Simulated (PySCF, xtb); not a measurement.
C3H5NO, SMILES N#CCCO. One conformer was computed; it need not be the lowest.

Harmonic wavenumbers (cm⁻¹) from GFN2-xTB in xtb 6.7.1 at its own minimum, in rising order: 86, 162, 346, 388, 394, 520, 796, 983, 1005, 1033, 1082, 1111, 1224, 1262, 1321, 1346, 1427, 1475, 2414, 2890, 2945, 2971, 2987, 3540.

### Question
What does PBE0-D3(BJ)/def2-SVP in PySCF 2.14.0 give at its own minimum? (An estimate is asked for; the answer gives what the named calculation found.)

### Answer
112, 165, 317, 400, 404, 537, 783, 983, 1033, 1060, 1145, 1171, 1282, 1305, 1394, 1418, 1440, 1495, 2412, 3037, 3071, 3125, 3142, 3884. Paired by order, the mean absolute difference is 62 cm⁻¹ and the zero-point energies are 48.2 and 50.2 kcal/mol.
